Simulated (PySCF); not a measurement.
Gas-phase reaction: WF4NH + NF3 → WF6 + HF + N2

Computed with PySCF and rigid-rotor harmonic-oscillator thermochemistry at 1 bar. † marks an energy on the PBE0/def2-TZVP geometry and frequencies. MP2 freezes the core. All species are closed-shell singlets. B3LYP is the form with VWN-RPA correlation. W: scalar-relativistic def2 core potential, no spin-orbit coupling. WF4NH: computed as isolated molecules; such fragments, hydroxides, amides, oligomers or adducts are transient or little studied in the gas. MP2 isn't extrapolated to the basis-set limit; its ΔH°(298 K) is -761.1 kJ in def2-SVP and -752.1 kJ in def2-TZVPP. The harmonic model lacks anharmonicity and excited electronic states, which grow with temperature; levels with a mode under 35 cm⁻¹ are left out. Soft modes under 120 cm⁻¹ make the harmonic entropy rough for WF4NH.

ΔH° and ΔS° at 298 K: B3LYP/def2-TZVP† -715 kJ, 111 J/K; HF/def2-TZVP† -814 kJ, 111 J/K; MP2/def2-SVP† -761 kJ, 111 J/K; MP2/def2-TZVPP† -752 kJ, 111 J/K.

**Question.** With the heat capacities included, give log10 K (1 bar) at 500, 1200, 1400, 1600, 1800 K from B3LYP/def2-TZVP†, HF/def2-TZVP†, MP2/def2-SVP†, MP2/def2-TZVPP†.

**Answer.** 
| T (K) | B3LYP/def2-TZVP† | HF/def2-TZVP† | MP2/def2-SVP† | MP2/def2-TZVPP† |
|---|---|---|---|---|
| 500 | 80.6 | 90.9 | 85.4 | 84.4 |
| 1200 | 37.0 | 41.3 | 39.0 | 38.6 |
| 1400 | 32.6 | 36.3 | 34.3 | 33.9 |
| 1600 | 29.2 | 32.4 | 30.7 | 30.4 |
| 1800 | 26.6 | 29.5 | 27.9 | 27.7 |
